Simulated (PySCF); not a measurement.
Gas-phase reaction: 5 C2H4O (ethylene oxide) ⇌ 3 HCHO (formaldehyde) + C3H8 + 2 CH3CO (acetyl)

Computed with PySCF and rigid-rotor harmonic-oscillator thermochemistry at 1 bar. The comparison is the NASA 1993 polynomial table, which mixes measured and estimated data. † marks an energy on the PBE0/def2-TZVP geometry and frequencies; other levels use their own. MP2 freezes the core. Open shells (unrestricted): CH3CO (acetyl) (multiplicity 2); the rest are closed-shell singlets. MP2 isn't extrapolated to the basis-set limit. The table's entry may be an old estimate for C2H4O (ethylene oxide), CH3CO (acetyl) (not checked at source).

```json
[
 {"level": "table", "ΔH°(298 K), kJ": "-212.4"},
 {"level": "BLYP/def2-TZVP†", "ΔH°(298 K), kJ": "[?]"},
 {"level": "HF/def2-TZVP†", "ΔH°(298 K), kJ": "[?]"},
 {"level": "MP2/def2-TZVPP†", "ΔH°(298 K), kJ": "-171.5"},
 {"level": "PBE/def2-SVP", "ΔH°(298 K), kJ": "-169.3"},
 {"level": "PBE/def2-TZVP†", "ΔH°(298 K), kJ": "-165.8"},
 {"level": "PBE0/def2-SVP†", "ΔH°(298 K), kJ": "[?]"},
 {"level": "PBE0/def2-TZVP", "ΔH°(298 K), kJ": "-146.1"},
 {"level": "r2SCAN/def2-TZVP†", "ΔH°(298 K), kJ": "[?]"}
]
```

Q: Complete the blanks.

A: 
- BLYP/def2-TZVP†, ΔH°(298 K), kJ: -285.8
- HF/def2-TZVP†, ΔH°(298 K), kJ: -363.8
- PBE0/def2-SVP†, ΔH°(298 K), kJ: -158.2
- r2SCAN/def2-TZVP†, ΔH°(298 K), kJ: -182.6
